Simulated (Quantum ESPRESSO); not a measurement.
Quantum ESPRESSO run on BaCuTeF (P1, 8 atoms in the cell): self-consistent single point

Method of the run: PBEsol, GBRV 1.5 ultrasoft (PBESOL) pseudopotentials (plane waves; Quantum ESPRESSO 7.5).

Input:

```fortran
&control
    calculation = 'scf'
    prefix = 'BaCuTeF'
    outdir = './tmp'
    pseudo_dir = './'
    tprnfor = .true.
    tstress = .true.
/
&system
    ibrav = 0
    nat = 8
    ntyp = 4
    ecutwfc = 50
    ecutrho = 400
    occupations = 'fixed'
    nbnd = 44
/
&electrons
    conv_thr = 1e-10
    mixing_beta = 0.5
/
ATOMIC_SPECIES
Ba   137.3270  ba_pbesol_v1.uspp.F.UPF
Cu    63.5460  cu_pbesol_v1.2.uspp.F.UPF
Te   127.6000  te_pbesol_v1.uspp.F.UPF
F     18.9984  f_pbesol_v1.4.uspp.F.UPF
CELL_PARAMETERS angstrom
   4.4488100000     0.0000000000     0.0000000000
   0.0000000000     4.4488100000     0.0000000000
   0.0000000000     0.0000000000     9.5266500000
ATOMIC_POSITIONS crystal
Ba   -0.0015120000    0.4904630000    0.6570990000
Ba    0.4973770000   -0.0009520000    0.3505940000
Cu   -0.0076440000    0.0002200000   -0.0018550000
Cu    0.4889280000    0.5045800000   -0.0005670000
Te    0.5004670000    0.0087980000    0.8338560000
Te    0.0238000000    0.5141180000    0.1587770000
F     0.4909350000    0.4922090000    0.5006220000
F     0.0076490000   -0.0094350000    0.5014740000
K_POINTS automatic
3 3 2  0 0 0
```

Log, with long lists cut:

```
     G-vector sticks info
     --------------------
     sticks:   dense  smooth     PW     G-vecs:    dense   smooth      PW
     Sum        2241    1117    305               171891    60789    8907

     bravais-lattice index     =            0
     lattice parameter (alat)  =       8.4070  a.u.
     unit-cell volume          =    1272.4025 (a.u.)^3
     number of atoms/cell      =            8
     number of atomic types    =            4
     number of electrons       =        84.00
     number of Kohn-Sham states=           44
     kinetic-energy cutoff     =      50.0000  Ry
     charge density cutoff     =     400.0000  Ry
     scf convergence threshold =      1.0E-10
     mixing beta               =       0.5000
     number of iterations used =            8  plain     mixing
     Exchange-correlation= SLA  PW   PSX  PSC
                           (   1   4  10   8   0   0   0)

     crystal axes: (cart. coord. in units of alat)
               a(1) = (   1.000000   0.000000   0.000000 )
               a(2) = (   0.000000   1.000000   0.000000 )
               a(3) = (   0.000000   0.000000   2.141393 )

     reciprocal axes: (cart. coord. in units 2 pi/alat)
               b(1) = (  1.000000  0.000000  0.000000 )
               b(2) = (  0.000000  1.000000  0.000000 )
               b(3) = (  0.000000  0.000000  0.466986 )

     ./ba_pbesol_v1.uspp.F.UPF
     Pseudo is Ultrasoft + core correction, Zval = 10.0
     Using radial grid of  907 points,  7 beta functions with:
     Q(r) pseudized with  6 coefficients,  rinner =    1.700   1.700   1.700
                                                       1.700   1.700   1.700
                                                       1.700

     ./cu_pbesol_v1.2.uspp.F.UPF
     Pseudo is Ultrasoft + core correction, Zval = 19.0
     Using radial grid of  867 points,  6 beta functions with:
     Q(r) pseudized with  8 coefficients,  rinner =    1.150   1.150   1.150
                                                       1.150   1.150

     ./te_pbesol_v1.uspp.F.UPF
     Pseudo is Ultrasoft + core correction, Zval =  6.0
     Using radial grid of  891 points,  5 beta functions with:
     Q(r) pseudized with  6 coefficients,  rinner =    1.800   1.800   1.800
                                                       1.800   1.800

     ./f_pbesol_v1.4.uspp.F.UPF
     Pseudo is Ultrasoft, Zval =  7.0
     Using radial grid of  799 points,  4 beta functions with:
     Q(r) pseudized with  8 coefficients,  rinner =    0.950   0.950   0.950

     atomic species   valence    mass     pseudopotential
     Ba               10.00   137.32700     Ba( 1.00)
     Cu               19.00    63.54600     Cu( 1.00)
     Te                6.00   127.60000     Te( 1.00)
     F                 7.00    18.99840     F ( 1.00)

     No symmetry found

   Cartesian axes

     site n.     atom                  positions (alat units)
         1        Ba     tau(   1) = (  -0.0015120   0.4904630   1.4071071  )
         2        Ba     tau(   2) = (   0.4973770  -0.0009520   0.7507595  )
         3        Cu     tau(   3) = (  -0.0076440   0.0002200  -0.0039723  )
         4        Cu     tau(   4) = (   0.4889280   0.5045800  -0.0012142  )
         5        Te     tau(   5) = (   0.5004670   0.0087980   1.7856133  )
         6        Te     tau(   6) = (   0.0238000   0.5141180   0.3400039  )
         7        F      tau(   7) = (   0.4909350   0.4922090   1.0720284  )
         8        F      tau(   8) = (   0.0076490  -0.0094350   1.0738528  )

     number of k points=    10
                       cart. coord. in units 2pi/alat
        k(    1) = (   0.0000000   0.0000000   0.0000000), wk =   0.1111111
        k(    2) = (   0.0000000   0.0000000  -0.2334929), wk =   0.1111111
        k(    3) = (   0.0000000   0.3333333   0.0000000), wk =   0.2222222
   [... 7 lines left out ...]

     Dense  grid:   171891 G-vectors     FFT dimensions: (  54,  54, 120)

     Smooth grid:    60789 G-vectors     FFT dimensions: (  40,  40,  81)

     Initial potential from superposition of free atoms

     starting charge      81.9720, renormalised to      84.0000

     negative rho (up, down):  1.974E-01 0.000E+00

     Self-consistent Calculation

     iteration #  1     ecut=    50.00 Ry     beta= 0.50
     Davidson diagonalization with overlap
     ethr =  1.00E-02,  avg # of iterations =  2.0

     negative rho (up, down):  1.844E-01 0.000E+00

     total energy              =   -1094.49944795 Ry
     estimated scf accuracy    <       6.28199107 Ry

     iteration #  2     ecut=    50.00 Ry     beta= 0.50
     Davidson diagonalization with overlap
     ethr =  7.48E-03,  avg # of iterations = 10.0

     negative rho (up, down):  1.684E-01 0.000E+00

     total energy              =   -1076.75809977 Ry
     estimated scf accuracy    <     319.36316582 Ry

     iteration #  3     ecut=    50.00 Ry     beta= 0.50
     Davidson diagonalization with overlap
     ethr =  7.48E-03,  avg # of iterations =  9.2

     negative rho (up, down):  1.660E-01 0.000E+00

     total energy              =   -1098.24140421 Ry
     estimated scf accuracy    <       2.15342391 Ry

   [... 20 blocks of this kind left out ...]

     iteration # 24     ecut=    50.00 Ry     beta= 0.50
     Davidson diagonalization with overlap
     ethr =  1.97E-12,  avg # of iterations =  1.8

     negative rho (up, down):  1.775E-01 0.000E+00

     total energy              =   -1098.05054321 Ry
     estimated scf accuracy    <          6.6E-10 Ry

     iteration # 25     ecut=    50.00 Ry     beta= 0.50
     Davidson diagonalization with overlap
     ethr =  7.88E-13,  avg # of iterations =  4.3

     negative rho (up, down):  1.775E-01 0.000E+00

     End of self-consistent calculation

          k = 0.0000 0.0000 0.0000 (  7613 PWs)   bands (ev):

  -102.8584-102.8471 -60.4537 -60.4395 -60.4229 -60.4162 -60.4105 -60.4067
   -19.2450 -19.0666 -15.2052 -15.1848  -4.4646  -4.4582  -4.3784  -4.3503
    -4.1942  -4.1927  -2.8622  -2.2308   2.7155   2.7704   2.8373   2.8441
     3.4106   3.4152   4.0684   5.2381   5.3482   5.3620   5.6866   5.7272
     6.0555   6.5208   6.6596   6.8008   7.0462   7.0719   7.0914   7.9988
     8.6228   8.6557   9.6399  10.2412

          k = 0.0000 0.0000-0.2335 (  7640 PWs)   bands (ev):

  -102.8584-102.8471 -60.4537 -60.4395 -60.4229 -60.4162 -60.4105 -60.4067
   -19.2450 -19.0666 -15.2052 -15.1848  -4.4731  -4.4564  -4.4262  -4.2950
    -4.1944  -4.1929  -2.8512  -2.2386   2.6044   2.7694   2.8374   2.8442
     3.4108   3.4150   4.3540   5.0573   5.3421   5.3545   5.6974   5.7375
     6.0558   6.5309   6.6669   6.8006   7.0478   7.0736   7.0935   7.8690
     8.6075   8.6406   9.8281  10.2885

   [... 8 blocks of this kind left out ...]

     highest occupied, lowest unoccupied level (ev):     8.6557    9.6399

!    total energy              =   -1098.05054321 Ry
     estimated scf accuracy    <          4.2E-12 Ry

     The total energy is the sum of the following terms:
     one-electron contribution =    -974.85044288 Ry
     hartree contribution      =     525.44937227 Ry
     xc contribution           =    -179.45598939 Ry
     ewald contribution        =    -469.19348321 Ry

     convergence has been achieved in  25 iterations

     negative rho (up, down):  1.775E-01 0.000E+00

     Forces acting on atoms (cartesian axes, Ry/au):

     atom    1 type  1   force =    -0.00082704    0.00448959    0.00565109
     atom    2 type  1   force =     0.00633292   -0.00113283   -0.01096146
     atom    3 type  2   force =    -0.00060069    0.00357061   -0.00083242
     atom    4 type  2   force =     0.01242553    0.00024309   -0.00596114
     atom    5 type  3   force =     0.00078345   -0.00410050    0.01015646
     atom    6 type  3   force =    -0.01773743   -0.00722891    0.00110808
     atom    7 type  4   force =     0.00520974    0.00244435    0.00062664
     atom    8 type  4   force =    -0.00558647    0.00171460    0.00021275

     Total force =     0.031217     Total SCF correction =     0.000004

     negative rho (up, down):  1.775E-01 0.000E+00
          total   stress  (Ry/bohr**3)                   (kbar)     P=      -26.20
  -0.00016663   0.00000055  -0.00002607          -24.51        0.08       -3.84
   0.00000055  -0.00018323  -0.00000334            0.08      -26.95       -0.49
  -0.00002607  -0.00000334  -0.00018456           -3.84       -0.49      -27.15

   JOB DONE.
```

The run converged in 25 iterations.

The starting cell comes from a database of computed structures (which also holds hypothetical and non-ambient phases and stackings), without a prior relaxation at this level. Its atoms were displaced at random from the sites of space group no. 129. Spin-orbit coupling is off.

Cost on one core of a shared machine: roughly 5 min.
